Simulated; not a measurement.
# What K3AuS (built on the sites of a database entry of K3AuO) distorts into, part 2 of 2

Aim: this structure of K3AuS (built on the sites of a database entry of K3AuO) is to be tested for unstable modes, and one is followed downhill.

DFT PBEsol, scalar-relativistic, plane waves, PAW.

So far, highest frequency on the path or at a solved wavevector (cm⁻¹): step 2 (phonons on a q mesh) 262. Also lowest frequency on the path (cm⁻¹): step 2 -53.3.

The structure was built from a prototype and need not be the compound's stable phase.

## (6) Relaxation from the frozen mode

Starting from the lowest point found, all atoms and the cell are let go, so that strain and other modes of the same symmetry can join in.

input.yaml

```yaml
crystal:
  lattice:
    - [5.9119141002, 5.9119141002, 0.0]
    - [5.9119141002, 0.0, 5.9119141002]
    - [5.9119141002, 0.0, -5.9119141002]
  atoms:
    - { symbol: K, position: [0.5, -0.0507449863, -0.0507449863] }
    - { symbol: K, position: [0.5, 0.5507449863, 0.5507449863] }
    - { symbol: K, position: [0.5, 0.0507449863, 0.4492550137] }
    - { symbol: K, position: [0.5, 0.4492550137, 0.0507449863] }
    - { symbol: K, position: [0.0, 0.5, 0.0] }
    - { symbol: K, position: [0.0, 0.0, 0.5] }
    - { symbol: Au, position: [0.0, 0.0, 0.0] }
    - { symbol: Au, position: [0.0, 0.5, 0.5] }
    - { symbol: S, position: [0.5, 0.25, 0.75] }
    - { symbol: S, position: [0.5, 0.75, 0.25] }
kpoints:
  mp_grid: { grid: [4, 4, 4] }
hamiltonian:
  xc: pbesol
scf:
  occupations: { method: fixed }
output:
  forces: true
  stress: true
  eigenvalues: true
relax:
  adjacent_minimum: "off"
  f_tol: 0.002
  max_steps: 120
  cell: { stress_tol: 0.03 }
```

The run is started by

```sh
dft run input.yaml --threads 8 --pin off --max-ram 14336MiB --backend cpu --events-out ev --progress --plain --runs-dir out
```

Numbers of over 12 decimals in the logs are rounded to 6 here.

Log:

```text
[...]
Crystal: 10 atoms, lattice volume = 413.251 Å³
Basis set: ecut = 420 eV, 7991 PW (Γ), exchange–correlation on 120×120×120 points (8 copies of the dense FFT grid, shifted against one another)
Bands: 63, of which v1, the nominal top of the filled ones, is band 52 counted from 1 (51 counted from 0)
Symmetry: 16 space group operations
[...]
k-points: 13 of 64
[...]
SCF iter   1: F=—  HF=-36885.812757 eV  |F-HF|=—  |Δ(HF+E_count)|=         —  Δρ=1.99e-3  dr2=2.26e-2  ethr=1.77e-3  ⟨swp⟩=5.1  Hψ=2492  notcnv=0  defer=108
[...]
SCF iter   7: F=-36885.814986 eV  HF=-36885.814986 eV  |F-HF|=1.26e-7  |Δ(HF+E_count)|=   2.12e-6  Δρ=2.91e-6  dr2=7.02e-8  ethr=9.62e-11  ⟨swp⟩=14.4  Hψ=5488  notcnv=0
SCF 1 converged in 7 iterations: F = -36885.814986 eV  dr2 = 7.02e-8
[...]
relax step   1: F+E_penalty+E_count = -36885.81498588 eV  Δ(F+E_penalty+E_count) = +0.000e0 eV  max|allowed force component| = 1.233e-1 eV/Å  Δτ_max = 0.0000 Å  P = -0.332 GPa  Ω = 413.251 Å³  (7 SCF iters, dr2 threshold 1.00e-7 eV, accepted)
Crystal: 10 atoms, lattice volume = 408.461 Å³
Basis set: ecut = 420 eV, 7879 PW (Γ), exchange–correlation on 120×120×120 points (8 copies of the dense FFT grid, shifted against one another)
[...]
iter 1 solved again at ethr=3.57e-5 eV; its pass at ethr=3.10e-3 eV (dr2=3.71e-2 eV) is discarded
[...]
SCF iter   6: F=-36885.863985 eV  HF=-36885.863985 eV  |F-HF|=4.50e-8  |Δ(HF+E_count)|=   5.27e-6  Δρ=9.36e-6  dr2=6.04e-7  ethr=9.13e-10  ⟨swp⟩=13.6  Hψ=4359  notcnv=0
SCF 2 converged in 6 iterations: F = -36885.863985 eV  dr2 = 6.04e-7
relax step   2: F+E_penalty+E_count = -36885.86398463 eV  Δ(F+E_penalty+E_count) = -4.900e-2 eV  max|allowed force component| = 1.219e-1 eV/Å  Δτ_max = 0.0698 Å  P = -0.274 GPa  Ω = 408.461 Å³  energy of the carried Pulay correction = +1.060e-4 eV  (6 SCF iters, dr2 threshold 9.50e-7 eV, accepted)
Crystal: 10 atoms, lattice volume = 395.794 Å³
Basis set: ecut = 420 eV, 7743 PW (Γ), exchange–correlation on 120×120×120 points (8 copies of the dense FFT grid, shifted against one another)
[...]
SCF iter   7: F=-36885.963702 eV  HF=-36885.963702 eV  |F-HF|=7.18e-7  |Δ(HF+E_count)|=   2.39e-6  Δρ=6.90e-6  dr2=3.04e-7  ethr=8.92e-10  ⟨swp⟩=15.5  Hψ=4610  notcnv=0
SCF 3 converged in 7 iterations: F = -36885.963702 eV  dr2 = 3.04e-7
relax step   3: F+E_penalty+E_count = -36885.96370239 eV  Δ(F+E_penalty+E_count) = -9.972e-2 eV  max|allowed force component| = 6.609e-2 eV/Å  Δτ_max = 0.1972 Å  P = -0.133 GPa  Ω = 395.794 Å³  energy of the carried Pulay correction = +3.922e-4 eV  (7 SCF iters, dr2 threshold 9.28e-7 eV, accepted)
[...]
relax step   4: F+E_penalty+E_count = -36885.97791552 eV  Δ(F+E_penalty+E_count) = -1.421e-2 eV  max|allowed force component| = 7.475e-2 eV/Å  Δτ_max = 0.1952 Å  P = -0.020 GPa  Ω = 383.826 Å³  energy of the carried Pulay correction = +6.711e-4 eV  (7 SCF iters, dr2 threshold 2.73e-7 eV, accepted)
[...]
relax step   5: F+E_penalty+E_count = -36885.98266150 eV  Δ(F+E_penalty+E_count) = -4.746e-3 eV  max|allowed force component| = 7.892e-3 eV/Å  Δτ_max = 0.0616 Å  P = +0.246 GPa  Ω = 379.401 Å³  energy of the carried Pulay correction = +7.763e-4 eV  (7 SCF iters, dr2 threshold 3.49e-7 eV, accepted)
[...]
relax step   6: F+E_penalty+E_count = -36885.98728396 eV  Δ(F+E_penalty+E_count) = -4.622e-3 eV  max|allowed force component| = 9.346e-4 eV/Å  Δτ_max = 0.0127 Å  P = -0.022 GPa  Ω = 386.857 Å³  energy of the carried Pulay correction = +5.996e-4 eV  (7 SCF iters, dr2 threshold 2.04e-7 eV, accepted)
[...]
relax step   7: F+E_penalty+E_count = -36885.98735970 eV  Δ(F+E_penalty+E_count) = -7.574e-5 eV  max|allowed force component| = 1.496e-4 eV/Å  Δτ_max = 0.0030 Å  P = -0.000 GPa  Ω = 386.128 Å³  energy of the carried Pulay correction = +6.168e-4 eV  (9 SCF iters, accepted)
Basis set: ecut = 420 eV, 7567 PW (Γ), exchange–correlation on 120×108×108 points (8 copies of the dense FFT grid, shifted against one another)
[...]
SCF iter   5: F=-36885.986684 eV  HF=-36885.986684 eV  |F-HF|=7.28e-12  |Δ(HF+E_count)|=   5.32e-9  Δρ=8.29e-8  dr2=2.09e-11  ethr=1.00e-12  ⟨swp⟩=16.9  Hψ=5431  notcnv=0
SCF 8 converged in 5 iterations: F = -36885.986684 eV  dr2 = 2.09e-11
relax step   8: F+E_penalty+E_count = -36885.98668399 eV  Δ(F+E_penalty+E_count) = +6.757e-4 eV  max|allowed force component| = 1.487e-4 eV/Å  Δτ_max = 0.0000 Å  P = +0.000 GPa  Ω = 386.128 Å³  stress off target by 1.94e-3 GPa  SCF on the basis re-selected at this cell (its energy is not comparable with the rows above)  (5 SCF iters)
basis re-selected at this cell: Δ(F+E_penalty+E_count) = +6.757e-4 eV, ΔP = +0.001 GPa vs the last step (what re-selecting the basis moved, of the pressure what is left beyond the Pulay correction that the steps carried, after the strain that the cell walked since its last selection, with what the two solves' SCF thresholds leave and, on support functions, any second-order correction that the steps lacked; it is no measure of the basis error at this ecutwfc). The dense FFT grid was sized anew with the basis: this SCF ran on 60×54×54 points, the steps before it on 60×60×60, so part of this shift can come from that change (see relax.cell in the input reference). [rest of the remark cut]
SCF converged after 5 iterations
Free energy (F): -36885.986684 eV
[...]
Internal energy: -36885.986684 eV  (E = F + TS)
E sigma→0 (E₀):  -36885.986684 eV
Fermi energy:    2.950155 eV
[...]
--- Forces (eV/Å), atoms counted from 1 ---
  atom   1  K     -0.00014874     0.00000000     0.00000000
  atom   2  K      0.00014874     0.00000000     0.00000000
  atom   3  K     -0.00000000    -0.00000000     0.00014874
  atom   4  K     -0.00000000    -0.00000000    -0.00014874
  atom   5  K      0.00000000     0.00000000     0.00000000
  atom   6  K      0.00000000     0.00000000     0.00000000
  atom   7  Au     0.00000000     0.00000000     0.00000000
  atom   8  Au     0.00000000     0.00000000     0.00000000
  atom   9  S     -0.00000000     0.00000000     0.00000000
  atom  10  S     -0.00000000     0.00000000    -0.00000000
  max |Σ_I F_I| component: 2.71e-20 eV/Å
--- Stress (GPa, compression-positive) ---
       -0.000636       0.000000       0.000000
        0.000000       0.001942       0.000000
        0.000000       0.000000      -0.000636
  P = ⅓ Tr σ = 0.0002 GPa (0.002 kbar)
--- Band table (eV; the first three rows and the last of 13) ---
  k-point 0: bands = [... 48 lower, 2.3046, 2.8409, 2.8409, 2.9502, 5.5577, 5.5577, 5.6351, 6.7066, ... 7 higher]
  k-point 1: bands = [... 48 lower, 2.3766, 2.7410, 2.7723, 2.8794, 5.6106, 5.6233, 5.6910, 5.9405, ... 7 higher]
  k-point 2: bands = [... 48 lower, 2.5573, 2.5573, 2.6470, 2.6470, 5.5290, 5.5290, 5.9202, 5.9202, ... 7 higher]
  k-point 12: bands = [... 48 lower, 2.5385, 2.8063, 2.8063, 2.9036, 4.5540, 5.5256, 5.5256, 6.3806, ... 7 higher]
--- Relaxed structure (7 steps of the walk, 7 accepted, 1 SCFs on fresh bases) ---
  F+E_penalty+E_count = -36885.98668399 eV   max|allowed force component| = 1.487e-4 eV/Å   (the final SCF, on the basis selected at the relaxed cell)
  cell:  # Å, volume = 386.1278 Å³
    - [5.691655, 5.959693, 0]
    - [5.691655, 0, 5.691655]
    - [5.691655, 0, -5.691655]
  atoms:
    - { symbol: K, position: [0.5, -0.083806, -0.083806] }
    - { symbol: K, position: [0.5, 0.583806, 0.583806] }
    - { symbol: K, position: [0.5, 0.083806, 0.416194] }
    - { symbol: K, position: [0.5, 0.416194, 0.083806] }
    - { symbol: K, position: [0, 0.5, 0.0] }
    - { symbol: K, position: [0, 0.0, 0.5] }
    - { symbol: Au, position: [0, -4.474783050002597e-19, 2.7875697688540776e-19] }
    - { symbol: Au, position: [0, 0.5, 0.5] }
    - { symbol: S, position: [0.5, 0.250000, 0.75] }
    - { symbol: S, position: [0.5, 0.75, 0.250000] }
```

The job ended after 46 s (8 threads of Arm Neoverse N1, shared host; peak memory 1.5 GiB).

The steps of the relaxation:

```
step  energy less that of the first step (eV)  largest force component (eV/Å)  pressure (GPa)  volume (Å³)
   1                                   0.0000                          0.1233           -0.33       413.25
   2                                  -0.0490                          0.1219           -0.27       408.46
   3                                  -0.1487                          0.0661           -0.13       395.79
   4                                  -0.1629                          0.0748           -0.02       383.83
   5                                  -0.1677                          0.0079            0.25       379.40
   6                                  -0.1723                          0.0009           -0.02       386.86
   7                                  -0.1724                          0.0001            0.00       386.13
  8*                                  -0.1717                          0.0001            0.00       386.13
```

Relaxation steps marked * repeat the geometry before them on a plane-wave basis chosen anew for their cell, so energy and pressure can jump there.

Forces are held to the 16 operations that the run works with; a distortion that breaks them can't arise in this run.

```
conventional cell, symmetrised  before   after  change
                         a (Å)   8.361   8.049  -3.7 %
                         b (Å)   8.361   8.049  -3.7 %
                         c (Å)  11.824  11.919  +0.8 %
              volume (Å³/atom)   41.33   38.61  -6.6 %
```

The atoms that moved most (Å, as changes of fractional coordinates times the final cell):

```
atom      dx     dy      dz  length
  K1  -0.376  0.000   0.000   0.376
  K4   0.000  0.000  -0.376   0.376
  K3   0.000  0.000   0.376   0.376
  K2   0.376  0.000   0.000   0.376
```

The relaxed structure:

```xyz
10
Lattice="5.6917 5.9597 0.0000 5.6917 0.0000 5.6917 5.6917 0.0000 -5.6917" Properties=species:S:1:pos:R:3 pbc="T T T"
K     1.8918    2.9798    0.0000
K     9.4915    2.9798    0.0000
K     5.6917    2.9798   -1.8918
K     5.6917    2.9798    1.8918
K     2.8458    0.0000    2.8458
K     2.8458    0.0000   -2.8458
Au    0.0000    0.0000    0.0000
Au    5.6917    0.0000    0.0000
S     8.5375    2.9798   -2.8458
S     8.5375    2.9798    2.8458
```

This step gave:

- pressure: 2.24e-4 GPa
- gap on the k-mesh: 1.604 eV
- volume per atom: 38.61 Å³

The distorted start has space group I4/mcm; the relaxation ends in I4/mcm.

## (7) Summary of results

* unstable mode of the parent: q = (-0.5, -0.5, -0.5), 53i cm⁻¹
* depth at the lowest point sampled: 21.9 meV/atom
* largest atomic shift at that point: 0.6 Å
* space group reached (within 0.01 Å): I4/mcm
* energy gained over the parent (first relaxation, on the mesh of the frozen mode): 39.1 meV/atom
* volume per atom, phase reached: 38.6 Å³
* gap on the k-mesh, phase reached: 1.60 eV

Along this mode the structure falls into I4/mcm, 39.1 meV/atom below the parent. At the parent's cell the well is 21.89 meV/atom deep on the steps tried, with its lowest point at a shift of 0.6 Å. That is the last step tried, so the steps alone don't bracket the bottom of the well. Relaxing atoms and cell changes the gain by +17.17 meV/atom against the lowest step (energies at zero smearing). The modes of the phase reached were not computed on this path. Of the 4 patterns followed to their end from this parent, this one ends 12.5 meV/atom above the lowest, Imma. Another end point lies within 1 meV/atom; how such a difference moves with mesh and cutoff was not tested. Each path keeps the symmetry of its pattern, so a lower phase may lie along a pattern not tried. Spin-orbit coupling is left out, which can matter for the heavy elements here. The starting cell was built on a prototype and not taken from a measurement, so the phase need not exist.

[Logs are printed without paths, hosts, clocks, repeated set-up lines and the standing remarks that a program may print on its own settings, such as how far it seeks lower states.]

[Hosts, paths, dates, database ids (printed as entryN), source tags and the programs' standing remarks are cut or masked in the printed files.]
